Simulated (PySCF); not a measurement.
Gas-phase reaction: 3 H3SiOH + 4 Si = 4 SiH3 + Si3O3

Energies from PySCF, thermal terms from the rigid-rotor harmonic-oscillator model, ideal gas at 1 bar. † marks an energy on the PBE0/def2-TZVP geometry and frequencies. MP2 and CCSD(T) freeze the core. Open shells (unrestricted): Si (multiplicity 3, electronic degeneracy 9), SiH3 (multiplicity 2); the rest are closed-shell singlets. Spin-orbit splitting is ignored; it lowers the true energy and changes the entropy of Si. H3SiOH, Si3O3: computed as isolated molecules; such fragments, hydroxides, amides, oligomers or adducts are transient or little studied in the gas. MP2 isn't extrapolated to the basis-set limit; its ΔH°(298 K) is -857.5 kJ in def2-SVP and -914.2 kJ in def2-TZVPP. CCSD(T) isn't extrapolated to the basis-set limit; its ΔH°(298 K) is -836.3 kJ in def2-SVP and -893.9 kJ in def2-TZVPP. The harmonic model lacks anharmonicity and excited electronic states, which grow with temperature; levels with a mode under 35 cm⁻¹ are left out. Internal rotation in H3SiOH is treated as a harmonic vibration of one conformer, which makes the entropy rough. Soft modes under 120 cm⁻¹ make the harmonic entropy rough for Si3O3.

ΔH° and ΔS° at 298 K: CCSD(T)/def2-SVP† -836 kJ, -249 J/K; M06-2X/def2-TZVP† -1009 kJ, -249 J/K; MP2/def2-SVP† -857 kJ, -249 J/K; MP2/def2-TZVPP† -914 kJ, -249 J/K; PBE0/def2-QZVP† -938 kJ, -249 J/K.

Task: With the heat capacities included, give log10 K (1 bar) at 500, 800, 1200, 1400, 2500 K from CCSD(T)/def2-SVP†, M06-2X/def2-TZVP†, MP2/def2-SVP†, MP2/def2-TZVPP†, PBE0/def2-QZVP†.

Result: 
```
T (K)  CCSD(T)/def2-SVP†  M06-2X/def2-TZVP†  MP2/def2-SVP†  MP2/def2-TZVPP†  PBE0/def2-QZVP†
-----  -----------------  -----------------  -------------  ---------------  ---------------
500                 74.3               92.3           76.5             82.5             85.0
800                 41.5               52.8           42.9             46.6             48.2
1200                23.3               30.8           24.2             26.6             27.7
1400                18.0               24.5           18.8             20.9             21.8
2500                 4.2                7.8            4.6              5.8              6.3
```
